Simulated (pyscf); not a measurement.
Thermochemistry of product channels of F–Al (SMILES [F][Al]) [singlet] + NH₃ (SMILES N) on the singlet surface, in kcal/mol, from CCSD(T)/def2-TZVPP + ΔMP2(QZVPP) energies (ideal gas, 1 atm, RRHO with modes under 100 cm⁻¹ raised to 100, one conformer, R ln 2 for rigid chiral ones). Optimised with ωB97X-D3(BJ)/def2-SVP in PySCF. Correlated levels are frozen-core, on RHF or UHF. ΔMP2 is the change of the MP2 total energy from the triple- to the quadruple-zeta basis.

| products | ΔE | ΔH(298 K) | ΔG(900 K) | ΔG(1200 K) |
|---|---|---|---|---|
| H₂N–Al (SMILES [NH2][Al]) [singlet] + HF (SMILES F) | ? | +30.2 | +28.5 | +27.5 |
| H₂N–AlH–F (SMILES [NH2][AlH][F]) | ? | -35.9 | -9.7 | -1.8 |

Question: Fill in the missing entries.

Answer: 
- H₂N–Al (SMILES [NH2][Al]) [singlet] + HF (SMILES F), ΔE: +31.9
- H₂N–AlH–F (SMILES [NH2][AlH][F]), ΔE: -34.1

These are energies of the channels, which say nothing of barriers. The CCSD(T) − MP2 part came from the unnamed code, without density fitting, on the same reference.
